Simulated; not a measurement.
# Bands, cutoff and cost in G0W0 for MoSi2N4/MoSi2N4 (MoSi2N4 type bilayer)

Aim: see how the G0W0 gap of MoSi2N4/MoSi2N4 (MoSi2N4 type bilayer) on PBE moves with empty bands and screening cutoff, and what each rung costs.

Main program and level: unnamed code; G0W0 on PBE, plane waves, PAW; PAW set soft_1.

## 1. Starting point

The cell holds 14 atoms: 2 Mo, 8 N and 4 Si. Cell: a = 2.894 Å, b = 2.894 Å, c = 56.700 Å, α = 90.0°, β = 90.0°, γ = 120.0°. Regions: layer 1 (MoSi2N4), 7 atoms (1 Mo, 4 N and 2 Si); layer 2 (MoSi2N4), 7 atoms (1 Mo, 4 N and 2 Si). Vacuum lies along c.

Coordinates:

```xyz
14
Lattice="2.8945 0.0000 0.0000 -1.4472 2.5067 0.0000 0.0000 0.0000 56.7000" Properties=species:S:1:pos:R:3
Mo    0.0000    0.0000   23.4621
N     0.0000    1.6711   24.7044
N     0.0000    1.6711   22.2191
Si    0.0000    1.6711   26.4434
Si    0.0000    1.6711   20.4791
N     1.4472    0.8356   26.9460
N     1.4472    0.8356   19.9687
Mo    0.0000    0.0000   33.2379
N     1.4472    0.8356   34.4809
N     1.4472    0.8356   31.9956
Si    1.4472    0.8356   36.2209
Si    1.4472    0.8356   30.2566
N     0.0000    1.6711   36.7313
N     0.0000    1.6711   29.7540
```

The structure was relaxed with PBE-D3(BJ). The runs that relaxed it are not among those shown. The Coulomb interaction is cut off across the vacuum.

## 2. 153 empty bands, screening to 30 eV

G0W0 replaces the xc potential by the self-energy, built once from these orbitals. Only a window of levels is corrected, while the sums run over the empty bands that the input names. This step takes PAW set soft_1 files.

The input, input.yaml:

```yaml
crystal:
  lattice:
    - [2.8944902083, 0.0, 0.0]
    - [-1.4472451041, 2.5067020514, 0.0]
    - [0.0, 0.0, 56.7]
  atoms:
    - { symbol: Mo, position: [0.0, 0.0, 0.4137932901] }
    - { symbol: "N", position: [0.3333333333, 0.6666666667, 0.4357039036] }
    - { symbol: "N", position: [0.3333333333, 0.6666666667, 0.3918716826] }
    - { symbol: Si, position: [0.3333333333, 0.6666666667, 0.4663730812] }
    - { symbol: Si, position: [0.3333333333, 0.6666666667, 0.3611838387] }
    - { symbol: "N", position: [0.6666666667, 0.3333333333, 0.4752382644] }
    - { symbol: "N", position: [0.6666666667, 0.3333333333, 0.3521819916] }
    - { symbol: Mo, position: [0.0, 0.0, 0.5862067099] }
    - { symbol: "N", position: [0.6666666667, 0.3333333333, 0.6081283174] }
    - { symbol: "N", position: [0.6666666667, 0.3333333333, 0.5642960964] }
    - { symbol: Si, position: [0.6666666667, 0.3333333333, 0.6388161613] }
    - { symbol: Si, position: [0.6666666667, 0.3333333333, 0.5336269188] }
    - { symbol: "N", position: [0.3333333333, 0.6666666667, 0.6478180084] }
    - { symbol: "N", position: [0.3333333333, 0.6666666667, 0.5247617356] }
  periodic: [true, true, false]
kpoints:
  mp_grid: { grid: [6, 6, 1] }
hamiltonian:
  xc: pbe
  pseudopotentials: { kind: paw, paw: { folder: soft_1 } }
scf:
  occupations: { method: fixed }
gw:
  n_empty_bands: 153
  ecut_chi: 30
  qp_bands: [v4, c4]
  qp_kpoints: band_edges
  screening: { model: contour_deformation }
```

Launch:

```bash
> dft run input.yaml --threads 8 --pin off --max-ram 17510MiB --backend cpu --events-out ev --progress --plain --runs-dir out
```

Numbers of over 12 decimals in the logs are rounded to 6 here.

The program printed:

```text
Engine: dft, aarch64-unknown-linux-gnu
Pseudopotentials: kind: paw
Pseudopotential: Mo, paw, valence charge 14, recommended cutoff 420 eV (normal), soft_1/Mo.paw
Pseudopotential: N, paw, valence charge 5, recommended cutoff 420 eV (normal), soft_1/N.paw
Pseudopotential: Si, paw, valence charge 4, recommended cutoff 420 eV (normal), soft_1/Si.paw
Functional definition: PBE
  parameter kappa = 0.804
  parameter beta = 0.066725
  exchange = pbe_x(kappa = kappa, mu = beta*pi^2/3)
  correlation = pbe_c(beta = beta)
Crystal: 14 atoms, lattice volume = 411.394 Å³
Basis set: ecut = 420 eV, 8049 PW (Γ)
Bands: 56, of which v1, the nominal top of the filled ones, is band 42 counted from 1 (41 counted from 0)
Symmetry: 12 space group operations
Space group: P-3m1 (ITA 164), of the structure as read, at distance tolerance 7.4e-5 Å
k-points: 7 of 36
Non-local potential: Mo, projectors of the file, l = 0: 3, l = 1: 2, l = 2: 2, l = 3: 1
Non-local potential: N, projectors of the file, l = 0: 2, l = 1: 2, l = 2: 1
Non-local potential: Si, projectors of the file, l = 0: 2, l = 1: 2, l = 2: 1
PAW form: soft (Blöchl's): semilocal exchange-correlation on the pseudo side does not see the compensation charge
PAW one-centre angular grid: Mo, 590 points (default); XC on 64 Gauss nodes
PAW one-centre angular grid: N, 110 points (default); XC on 64 Gauss nodes
PAW one-centre angular grid: Si, 110 points (default); XC on 64 Gauss nodes
Initial density: superposition of atomic densities (neutral atoms: chi_scale 0, normalization atom)
Initial wavefunctions: pseudopotential atomic-orbital guess
Functional: x = pbe(κ = 0.804, μ = 0.219515), c = pbe(β = 0.066725)
SCF iter   1: F=—  HF=-15559.615714 eV  |F-HF|=—  |Δ(HF+E_count)|=         —  Δρ=1.23e-1  dr2=7.30e1  ethr=3.10e-3  ⟨swp⟩=7.6  Hψ=2333  notcnv=0  defer=79
preconditioner: auto → Resta (q_TF=auto, 2.094 Å⁻¹)  ε∞=2.2  [insulator: Δε(μ)=1.928 eV  Ē_g=13.788 eV  n_scr=36 (ndim 8)  ℏωp=15.1 eV  f_vac=0.641  ε∞_Penn≈2.2  vacuum switching on, ρ_ref=1.4e-2 e/Å³]
SCF iter   2: F=—  HF=-15544.612414 eV  |F-HF|=—  |Δ(HF+E_count)|=    1.50e1  Δρ=7.08e-2  dr2=3.09e1  ethr=3.10e-3  ⟨swp⟩=6.0  Hψ=1533  notcnv=0  defer=75
SCF iter   3: F=—  HF=-15540.671561 eV  |F-HF|=—  |Δ(HF+E_count)|=    3.94e0  Δρ=2.59e-2  dr2=2.97e0  ethr=3.10e-3  ⟨swp⟩=4.9  Hψ=999  notcnv=0  defer=76
SCF iter   4: F=—  HF=-15540.151546 eV  |F-HF|=—  |Δ(HF+E_count)|=   5.20e-1  Δρ=1.15e-2  dr2=3.17e-1  ethr=3.10e-3  ⟨swp⟩=2.7  Hψ=636  notcnv=0  defer=75
SCF iter   5: F=—  HF=-15540.200975 eV  |F-HF|=—  |Δ(HF+E_count)|=   4.94e-2  Δρ=5.19e-3  dr2=1.76e-1  ethr=3.78e-4  ⟨swp⟩=3.0  Hψ=784  notcnv=0  defer=80
SCF iter   6: F=—  HF=-15540.180998 eV  |F-HF|=—  |Δ(HF+E_count)|=   2.00e-2  Δρ=3.35e-3  dr2=6.63e-2  ethr=2.10e-4  ⟨swp⟩=2.6  Hψ=550  notcnv=0  defer=80
SCF iter   7: F=—  HF=-15540.174024 eV  |F-HF|=—  |Δ(HF+E_count)|=   6.97e-3  Δρ=9.31e-4  dr2=1.16e-2  ethr=7.90e-5  ⟨swp⟩=3.1  Hψ=751  notcnv=0  defer=80
SCF iter   8: F=—  HF=-15540.172386 eV  |F-HF|=—  |Δ(HF+E_count)|=   1.64e-3  Δρ=2.86e-4  dr2=2.85e-4  ethr=1.38e-5  ⟨swp⟩=3.7  Hψ=714  notcnv=0  defer=84
SCF iter   9: F=—  HF=-15540.172459 eV  |F-HF|=—  |Δ(HF+E_count)|=   7.32e-5  Δρ=1.05e-4  dr2=8.79e-5  ethr=3.39e-7  ⟨swp⟩=3.7  Hψ=903  notcnv=0  defer=84
SCF iter  10: F=—  HF=-15540.172453 eV  |F-HF|=—  |Δ(HF+E_count)|=   6.24e-6  Δρ=4.20e-5  dr2=1.13e-5  ethr=1.05e-7  ⟨swp⟩=2.7  Hψ=656  notcnv=0  defer=83
SCF iter  11: F=—  HF=-15540.172451 eV  |F-HF|=—  |Δ(HF+E_count)|=   1.78e-6  Δρ=1.10e-5  dr2=5.87e-7  ethr=1.34e-8  ⟨swp⟩=4.1  Hψ=911  notcnv=0  defer=81
SCF iter  12: F=-15540.172451 eV  HF=-15540.172451 eV  |F-HF|=6.08e-9  |Δ(HF+E_count)|=   1.68e-8  Δρ=3.32e-6  dr2=3.22e-8  ethr=1.19e-10  ⟨swp⟩=28.0  Hψ=2987  notcnv=0
SCF 1 converged in 12 iterations: F = -15540.172451 eV  dr2 = 3.22e-8
  greatest PAW one-centre occupation: 0.999 electrons in one spin orbital (limit 2), on the Mo atom at site 7 (counted from 0), in its partial waves of l = 0
NSCF: frozen V_eff on 7 k-points
G₀W₀ screening: q 1/7
[... further progress lines ...]
SCF converged after 12 iterations
Free energy (F): -15540.172451 eV
Harris-Foulkes:  -15540.172451 eV  (|F-HF|=6.08e-9)
Internal energy: -15540.172451 eV  (E = F + TS)
E sigma→0 (E₀):  -15540.172451 eV
Fermi energy:    -5.305747 eV
--- Per-component energies (eV) ---
  E_band       = -1630.140628
  E_kinetic    = 2075.599441
  E_local      = -705817.566025  (includes V_loc(G=0)·N_el)
  E_nonlocal   = 656.468407
  E_hartree    = 351595.060037
  E_xc         = -1064.209304
  E_vxc        = -1247.229814  (∫ρ·V_xc dr)
  E_paw        = -9494.540028  (= ΣΔE_a)
  E_vpaw       = -487.511217  (= ΣTr[D̂ρ^β])
  E_aug_tail   = 0.007219  (compensation charges beyond the density's cutoff)
  E_ewald      = 346509.007801
  E_smearing   = -0.000000  (= −TS)
  E_closure    = 0.000000  (closes the sum)
  Σ components = -15540.172451   (vs F -15540.172451, Δ=0.00e0)
--- Band table (eV; the first three rows and the last of 7) ---
  k-point 0: bands = [... 38 lower, -7.9064, -7.3437, -5.4122, -5.3057, -2.5625, -2.5625, -2.5617, -2.5617, ... 10 higher]
  k-point 1: bands = [... 38 lower, -7.6551, -7.3587, -5.9792, -5.9616, -2.7464, -2.6538, -2.6381, -2.6373, ... 10 higher]
  k-point 2: bands = [... 38 lower, -7.6939, -7.3558, -6.6461, -6.5779, -2.5450, -2.5365, -2.5345, -2.4472, ... 10 higher]
  k-point 6: bands = [... 38 lower, -7.6261, -7.6261, -5.7041, -5.7041, -3.6054, -3.6054, -1.2779, -1.2779, ... 10 higher]
  ° read free of the cell's end (the report's vacuum.weakly_bound_levels)
--- G₀W₀: contour deformation, 6 samples at zero and on the imaginary axis and 2 off it, 36 q-points, 153 empty bands' worth ---
  eigenvalues of the whole cell's RPA ε∞ on this k-mesh (on a slab, of 1 + 4πα/V) = 1.2714, 3.9439, 3.9439; static W/v taken at q = 0 is 0.352934
  bands read: the sum over 195 bands ends inside a degenerate multiplet in 1 slot, whose members it reads at an even weight; the widest, k=0: bands 195 to 196 (counted from 1) at 1/2 each
  gw.qp_kpoints: band_edges: 6 of 7 stored k-points solved, in 1 pass; an edge of the gap read off the rows below is read off those points alone
    valence top: of the k-points left out ik 4 came nearest to being solved in a further pass, in band 42 (counted from 1, as in the quasiparticle table): it holds the edge there only if its correction is more favourable than any solved in that band by at least 1.275 eV; those differ by 0.301 eV
    conduction bottom: of the k-points left out ik 4 came nearest to being solved in a further pass, in band 43 (counted from 1, as in the quasiparticle table): it holds the edge there only if its correction is more favourable than any solved in that band by at least 0.570 eV; those differ by 0.417 eV
  `?` marks the rows in doubt; gw_qp.tsv's column doubts and the gw_qp event give each row's grounds
    ik  band        ε_KS         Σx   Σc(E_QP)       V_xc       Z   E_QP_lin       E_QP  E_QP is
     0    39     -7.9064   -21.2111     3.8111   -17.3320  0.7668    -7.9744    -7.9743  root
     0    40     -7.3437   -21.5771     3.7934   -17.7988  0.7739    -7.3285    -7.3285  root
     0    41     -5.4122   -21.0086     1.7490   -19.9235  0.7688    -4.7537    -4.7484  root
     0    42     -5.3057   -21.1571     1.8190   -20.0107  0.7704    -4.6384    -4.6331  root
     0    43     -2.5625   -15.2273    -3.4628   -20.2060  0.7636    -0.9642    -1.0466  root
     0    44     -2.5625   -15.2273    -3.4628   -20.2060  0.7636    -0.9642    -1.0466  root
     0    45     -2.5617   -15.2318    -3.4626   -20.2105  0.7636    -0.9631    -1.0455  root
     0    46     -2.5617   -15.2318    -3.4626   -20.2105  0.7636    -0.9631    -1.0455  root
     1    39     -7.6551   -21.6177     3.8252   -17.8994  0.7677    -7.5484    -7.5482  root
     1    40     -7.3587   -21.7358     3.8167   -17.9853  0.7719    -7.2927    -7.2926  root
     1    41     -5.9792   -20.9201     2.0598   -19.4748  0.7639    -5.3700    -5.3647  root
     1    42     -5.9616   -20.9229     2.0682   -19.4653  0.7645    -5.3562    -5.3510  root
     1    43     -2.7464   -14.6914    -3.4727   -19.5692  0.7717    -1.2833    -1.3413  root
     1    44     -2.6538   -14.8980    -3.4603   -19.7931  0.7693    -1.1524    -1.2190  root
     1    45     -2.6381   -15.4730    -3.5281   -20.5265  0.7638    -1.0296    -1.1127  root
     1    46     -2.6373   -15.4744    -3.5282   -20.5281  0.7638    -1.0287    -1.1118  root
     2    39     -7.6939   -21.1927     3.8181   -17.3143  0.7662    -7.7543    -7.7542  root
     2    40     -7.3558   -21.5169     3.8036   -17.7049  0.7711    -7.3642    -7.3642  root
     2    41     -6.6461   -20.2532     2.2143   -18.5257  0.7614    -6.1633    -6.1594  root
     2    42     -6.5779   -20.4662     2.3124   -18.6316  0.7629    -6.1039    -6.1002  root
     2    43     -2.5450   -14.1026    -3.7459   -19.2514  0.7712    -1.0799    -1.1421  root
     2    44     -2.5365   -16.2952    -3.9320   -21.8138  0.7593    -0.8447    -0.9498  root ?
     2    45     -2.5345   -16.3009    -3.9325   -21.8204  0.7592    -0.8420    -0.9475  root ?
     2    46     -2.4472   -14.6281    -3.7391   -19.8128  0.7663    -0.9276    -1.0015  root
     3    39     -7.3438   -21.7540     3.6757   -18.4785  0.7619    -6.9464    -6.9437  root
     3    40     -7.2512   -21.5142     3.8860   -17.5533  0.7721    -7.3263    -7.3262  root
[...]
5    43     -2.8036   -16.8438    -3.4535   -21.8279  0.7598    -1.1883    -1.2730  root
     5    44     -2.7868   -16.9425    -3.4532   -21.9333  0.7591    -1.1613    -1.2492  root
     5    45     -1.6821   -15.3842    -4.4678   -21.3858  0.7517    -0.0440    -0.1484  root ?
     5    46     -1.6591   -16.4292    -4.5080   -22.5105  0.7441     0.0379    -0.0858  root ?
     6    39     -7.6261   -21.0315     3.6637   -17.2228  0.7684    -7.7715    -7.7711  root
     6    40     -7.6261   -21.0315     3.6637   -17.2228  0.7684    -7.7715    -7.7711  root
     6    41     -5.7041   -20.8978     1.6637   -19.9869  0.7715    -4.9576    -4.9512  root
     6    42     -5.7041   -20.8978     1.6637   -19.9869  0.7715    -4.9576    -4.9512  root
     6    43     -3.6054   -17.2247    -2.8432   -21.5584  0.7652    -2.0471    -2.1149  root
     6    44     -3.6054   -17.2247    -2.8432   -21.5584  0.7652    -2.0471    -2.1149  root
     6    45     -1.2779   -16.0987    -4.6801   -22.2987  0.7395     0.3568     0.2420  root ?
     6    46     -1.2779   -16.0987    -4.6801   -22.2987  0.7395     0.3568     0.2420  root ?
```

It took 41 s on 8 threads of Arm Neoverse V2, shared host; peak memory 2 GiB.

The column dr2 measures how far the density is from self-consistency, as an energy; F and HF (Harris–Foulkes) agree once it is small.

This step gave:

| Quantity | Value |
| --- | --- |
| bands summed | 195 |
| plane waves in the screening matrix | 189 |
| q-points in the mesh | 36 |
| G0W0 gap on the mesh | 2.518 eV |
| k of the valence top | 0, 0, 0 |
| k of the conduction bottom | 0.3333, 0.3333, 0 |
| starting gap on the mesh | 1.700 eV |
| Z at the valence top | 0.7704 |
| Z at the conduction bottom | 0.7652 |
| least direct G0W0 gap on the computed points | 2.836 eV |

The gap on the mesh goes from 1.70 eV to 2.52 eV, a correction of +0.82 eV. Between the two edge states, bare exchange in place of the xc potential would open the gap by 5.48 eV, and correlation takes back 4.66 eV.

## 3. 381 empty bands, screening to 55 eV

Bands and screening cutoff are moved together, since each hides the error of the other.

Changes to input.yaml since step 2:

```diff
@@ -28,5 +28,6 @@
   occupations: { method: fixed }
+  convergence: { dr2_threshold: 1.0e-10 }
 gw:
-  n_empty_bands: 153
-  ecut_chi: 30
+  n_empty_bands: 381
+  ecut_chi: 55.0
   qp_bands: [v4, c4]
```

The program printed:

```text
[...]
Crystal: 14 atoms, lattice volume = 411.394 Å³
Basis set: ecut = 420 eV, 8049 PW (Γ)
Bands: 56, of which v1, the nominal top of the filled ones, is band 42 counted from 1 (41 counted from 0)
[... 1 set-up line left out ...]
[...]
k-points: 7 of 36
[...]
SCF iter   1: F=—  HF=-15559.615714 eV  |F-HF|=—  |Δ(HF+E_count)|=         —  Δρ=1.23e-1  dr2=7.30e1  ethr=3.10e-3  ⟨swp⟩=7.6  Hψ=2333  notcnv=0  defer=79
[...]
SCF iter  16: F=-15540.172451 eV  HF=-15540.172451 eV  |F-HF|=2.93e-10  |Δ(HF+E_count)|=  4.91e-11  Δρ=8.69e-8  dr2=9.84e-11  ethr=1.00e-12  ⟨swp⟩=3.9  Hψ=974  notcnv=0
SCF 1 converged in 16 iterations: F = -15540.172451 eV  dr2 = 9.84e-11
[...]
NSCF: frozen V_eff on 7 k-points
G₀W₀ screening: q 1/7
[... further progress lines ...]
SCF converged after 16 iterations
Free energy (F): -15540.172451 eV
[...]
Internal energy: -15540.172451 eV  (E = F + TS)
E sigma→0 (E₀):  -15540.172451 eV
Fermi energy:    -5.305528 eV
[...]
--- Band table (eV; the first three rows and the last of 7) ---
  k-point 0: bands = [... 38 lower, -7.9062, -7.3434, -5.4120, -5.3055, -2.5623, -2.5623, -2.5615, -2.5615, ... 10 higher]
  k-point 1: bands = [... 38 lower, -7.6549, -7.3585, -5.9790, -5.9613, -2.7462, -2.6536, -2.6378, -2.6371, ... 10 higher]
  k-point 2: bands = [... 38 lower, -7.6937, -7.3556, -6.6459, -6.5777, -2.5447, -2.5363, -2.5343, -2.4470, ... 10 higher]
  k-point 6: bands = [... 38 lower, -7.6259, -7.6259, -5.7039, -5.7039, -3.6052, -3.6051, -1.2777, -1.2777, ... 10 higher]
  ° read free of the cell's end (the report's vacuum.weakly_bound_levels)
[...]
0    39     -7.9062   -21.2111     3.7037   -17.3320  0.7581    -8.0822    -8.0816  root
     0    40     -7.3434   -21.5771     3.6746   -17.7988  0.7641    -7.4473    -7.4470  root
     0    41     -5.4120   -21.0086     1.4012   -19.9235  0.7610    -5.0972    -5.0960  root
     0    42     -5.3055   -21.1571     1.4785   -20.0107  0.7622    -4.9747    -4.9734  root
     0    43     -2.5623   -15.2273    -3.8147   -20.2060  0.7533    -1.3630    -1.3982  root
     0    44     -2.5623   -15.2273    -3.8147   -20.2060  0.7533    -1.3630    -1.3982  root
     0    45     -2.5615   -15.2318    -3.8144   -20.2105  0.7532    -1.3620    -1.3972  root
     0    46     -2.5615   -15.2318    -3.8144   -20.2105  0.7532    -1.3620    -1.3972  root
[...]
6    43     -3.6052   -17.2246    -3.2443   -21.5584  0.7567    -2.4911    -2.5158  root
     6    44     -3.6052   -17.2246    -3.2443   -21.5584  0.7567    -2.4911    -2.5158  root
     6    45     -1.2777   -16.0987    -5.0593   -22.2987  0.7315    -0.0848    -0.1369  root
     6    46     -1.2777   -16.0987    -5.0593   -22.2987  0.7315    -0.0848    -0.1369  root
```

It took 1.8 min on 8 threads; peak memory 4.6 GiB.

Numbers from this step:

```
bands summed                                 : 423
plane waves in the screening matrix          : 375
q-points in the mesh                         : 36
G0W0 gap on the mesh                         : 2.458 eV
k of the valence top                         : 0, 0, 0
k of the conduction bottom                   : 0.3333, 0.3333, 0
starting gap on the mesh                     : 1.700 eV
Z at the valence top                         : 0.7622
Z at the conduction bottom                   : 0.7567
least direct G0W0 gap on the computed points : 2.818 eV
```

Against the run with 6×6×1 mesh, 153 empty bands, screening to 30 eV, PAW set soft_1 files, the gap moves by −0.06 eV.

## 4. Convergence and cost

Times are wall times on 8 threads of Arm Neoverse V2, shared host, good to a factor of about two.

```csv
mesh,files,frequency,bands summed,cutoff (eV),start (eV),G0W0 (eV),time,host memory (GiB)
6×6×1,PAW set soft_1,contour deformation,195,30,1.700,2.518,41 s,2.0
6×6×1,PAW set soft_1,contour deformation,423,55,1.700,2.458,1.8 min,4.6
```

How the two edges are built up, in eV (the quasiparticle level is the starting level plus Σx plus Σc less Vxc):

```csv
run,edge,start,Σx,Σc,Vxc,Z,QP
195 bands,valence top,-5.31,-21.16,1.82,-20.01,0.77,-4.63
195 bands,conduction bottom,-3.61,-17.22,-2.84,-21.56,0.77,-2.11
423 bands,valence top,-5.31,-21.16,1.48,-20.01,0.76,-4.97
423 bands,conduction bottom,-3.61,-17.22,-3.24,-21.56,0.76,-2.52
```

## 5. Summary of results

```json
{
 "195 bands, 30 eV": "2.518 eV",
 "423 bands, 55 eV": "2.458 eV",
 "estimated limit in bands and cutoff": "2.41 eV",
 "mesh and start": "6×6×1, PBE"
}
```

In words: A line in one over the bands through the two rungs gives 2.41 eV, −0.05 eV from the top rung; with two points alone it is an unchecked estimate. The rungs stand 0.11 eV (195 bands) and 0.05 eV (423 bands) from it. From 195 to 423 bands the gap moves by −0.06 eV while the time grows 2.7-fold. Σc changes by −0.34 eV at the valence top and −0.40 eV at the conduction bottom, so the levels themselves move more than the gap between them. The mesh in the plane is coarse for a sheet; gap and any exciton binding can still move on denser ones. The many-body steps are scalar-relativistic: spin-orbit coupling is not in them.

[Paths, hosts, dates, memory and timing lines, banners, echoed tables and standing remarks are left out of the program output.]

[Logs are printed without paths, hosts, clocks, repeated set-up lines and the standing remarks that a program may print on its own settings, such as how far it seeks lower states.]

[Runs of the session that timed out or met a known fault of the program may be left out.]

[Cells called generated may have been cut or substituted from an entry of the Crystallography Open Database or the Materials Project.]

[Hosts, paths, dates, database ids (printed as entryN), source tags and the programs' standing remarks are cut or masked in the printed files.]
